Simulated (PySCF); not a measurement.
Gas-phase reaction: 2 GaOH + GaH₃ = 2 OH + 3 GaH

Method: PySCF energies plus ideal-gas RRHO corrections (1 bar). † marks an energy on the PBE0/def2-TZVP geometry and frequencies; other levels use their own. MP2 and CCSD(T) freeze the core. 6-31G* has spherical d functions here. Open shells (unrestricted): OH (multiplicity 2); the rest are closed-shell singlets. Spin-orbit splitting is ignored; it lowers the true energy and changes the entropy of OH. B3LYP is the form with VWN-RPA correlation. Ga: all electrons, no relativistic terms. GaOH, GaH₃, GaH: computed as isolated molecules; such fragments, hydroxides, amides, oligomers or adducts are transient or little studied in the gas. MP2 isn't extrapolated to the basis-set limit. CCSD(T) isn't extrapolated to the basis-set limit.

MP2/def2-TZVPP† gives ΔH°(298 K) = 953 kJ.

Q: What do MP2/def2-SVP†, CCSD(T)/def2-TZVPP†, B3LYP/6-31G* give?

A: MP2/def2-SVP†: 911 kJ; CCSD(T)/def2-TZVPP†: 867 kJ; B3LYP/6-31G*: 815 kJ. For scale, ΔH°(298 K) is 953 kJ at this level, 869 kJ at ωB97M-V/def2-TZVP†, and runs from 595 to 1209 kJ over the 19 levels computed.
